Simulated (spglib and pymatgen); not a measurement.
KSnSb in P6₃mc

Space group P6₃mc (No. 186); a = b = 4.415 Å, c = 13.077 Å, α = β = 90.00°, γ = 120.00°

| atom | site | symmetry | x | y | z |
|---|---|---|---|---|---|
| K | 2b | 3m. | 0.6667 | 0.3333 | 0.4988 |
| Sn | 2a | 3m. | 0.0000 | 0.0000 | 0.2972 |
| Sb | 2b | 3m. | 0.6667 | 0.3333 | 0.1885 |

All Sn atoms are moved by 0.15 Å along [110], the rest is kept.

### Question
What space group results, and how do the sites split?

### Answer
Monoclinic, point group m (order 2, from 12), Pearson symbol mS12. (No energy is implied.) Sites in one of the equivalent settings:

Space group Cc (No. 9); a = 4.415 Å, b = 7.648 Å, c = 13.077 Å, α = 90.00°, β = 90.00°, γ = 90.00°

| atom | site | symmetry | x | y | z |
|---|---|---|---|---|---|
| K | 4a | 1 | 0.0000 | 0.3333 | 0.4988 |
| Sn | 4a | 1 | 0.0340 | 0.0000 | 0.2972 |
| Sb | 4a | 1 | 0.0000 | 0.3333 | 0.1885 |

Coordinates from mp-3486 of the Materials Project (computed, not measured). By spglib and pymatgen, symprec 0.01 Å.
